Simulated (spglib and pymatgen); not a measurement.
The cell below is in an arbitrary setting: basis, origin, orientation and order of atoms are not standard.

```
Ag
1.0
    0.73246    -2.53328     1.25930
   -2.78906     0.87224    -0.01383
   -0.67601    -2.22640    -4.08555
Ag
2
Direct
  0.80507   0.34221   0.70404
  0.47173   0.67554   0.20404
```

Q: What is the symmetry of this crystal? Give space group, standard cell and sites.

A: Hexagonal, point group 6/mmm, Pearson symbol hP2, hcp (Mg type) structure; the primitive cell holds 2 atoms. Sites, in one of the equivalent choices of origin:

Space group P6₃/mmc (No. 194); a = 2.9223 Å, b = 2.9223 Å, c = 4.7017 Å, α = 90.00°, β = 90.00°, γ = 120.00°

```
atom  site  symmetry       x       y       z
----  ----  --------  ------  ------  ------
Ag      2c      -6m2  0.3333  0.6667  0.2500
```

Coordinates from mp-10597 of the Materials Project (computed, not measured). Analysis: spglib and pymatgen, 0.01 Å.
